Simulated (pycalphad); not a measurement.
All values are pycalphad results on the COST 507 light-alloy database (1999) (1 atm), not direct measurements. These are 1990s assessments: newer ones move some temperatures and phases. Diffusion is slow at the low end, where real alloys seldom reach equilibrium.

### Question
How does the equilibrium phase assembly of Cr-75Cu (at.%) change on cooling from 2127 °C to 227 °C?

### Answer
| T (°C) | phases above | phases below |
|---|---|---|
| 1499.8 | liquid | bcc + liquid |
| 1075 ± 1 | bcc + liquid | bcc + fcc |
Changes were sought between steps of 100 K, so a narrower field can be missed.
